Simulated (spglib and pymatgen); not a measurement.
Simulated powder pattern, Cu Kα1, λ = 1.54056 Å (kinematic, ideal powder, no thermal factors, no anomalous dispersion; the 14 strongest lines at most, above 1 %, up to 2θ = 90°):

| 2θ (°) | I/Imax (%) |
|---|---|
| 28.15 | 20 |
| 33.31 | 42 |
| 35.50 | 16 |
| 38.65 | 55 |
| 39.44 | 100 |
| 40.59 | 11 |
| 41.36 | 15 |
| 41.75 | 28 |
| 44.15 | 33 |
| 58.20 | 13 |
| 63.66 | 19 |
| 69.94 | 22 |
| 74.67 | 19 |
| 84.89 | 15 |

Which structure gives this pattern?
A. Nd2Zn15Ge2, R-3m, hexagonal axes (No. 166), a = b = 9.3109 Å, c = 12.9695 Å, α = β = 90.00°, γ = 120.00°
B. EuZnGe, P-6m2 (No. 187), a = b = 4.2956 Å, c = 4.4634 Å, α = β = 90.00°, γ = 120.00°
C. Nd2Al3Ge4, Cmce (No. 64), a = 5.9238 Å, b = 15.2112 Å, c = 8.1859 Å, α = β = γ = 90.00°
D. Yb2(ZnGe)3, C2/m (No. 12), a = 15.8873 Å, b = 4.3103 Å, c = 11.6203 Å, α = γ = 90.00°, β = 126.67°

A, Nd2Zn15Ge2, R-3m, hexagonal axes (No. 166), a = b = 9.3109 Å, c = 12.9695 Å, α = β = 90.00°, γ = 120.00°

Other candidates: Nd2Al3Ge4, DFT-relaxed, Materials Project mp-1179976; EuZnGe, DFT-relaxed, Materials Project mp-1009504; Yb2(ZnGe)3, DFT-relaxed, Materials Project mp-569434.

Structure: Materials Project mp-542178, relaxed with DFT. (spglib and pymatgen; tolerance 0.01 Å.)
